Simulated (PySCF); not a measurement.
Gas-phase reaction: Sb2 + 3 H2 ⇌ 2 SbH3

Energies from PySCF, thermal terms from the rigid-rotor harmonic-oscillator model, ideal gas at 1 bar. † marks an energy on the PBE0/def2-TZVP geometry and frequencies. MP2 and CCSD(T) freeze the core. All species are closed-shell singlets. Sb: scalar-relativistic def2 core potential, no spin-orbit coupling. MP2 isn't extrapolated to the basis-set limit; its ΔH°(298 K) is 57.4 kJ in def2-SVP and 63.8 kJ in def2-TZVPP. CCSD(T) isn't extrapolated to the basis-set limit; its ΔH°(298 K) is 19.1 kJ in def2-SVP and 7.3 kJ in def2-TZVPP. The harmonic model lacks anharmonicity and excited electronic states, which grow with temperature; levels with a mode under 35 cm⁻¹ are left out.

```
level               ΔE electronic, kJ  ΔH°(298 K), kJ  ΔS°(298 K), J/K  ΔG°(2000 K), kJ
------------------  -----------------  --------------  ---------------  ---------------
CCSD(T)/def2-SVP†                  14              19             -182              407
HF/def2-TZVP†                     -53             -48             -182              341
MP2/def2-SVP†                      53              57             -182              446
MP2/def2-TZVPP†                    59              64             -182              452
ωB97X-V/def2-TZVP†                -60             -55             -182              333
```
ΔH° is lowest at ωB97X-V/def2-TZVP† and highest at MP2/def2-TZVPP†. No reference value is set beside these.
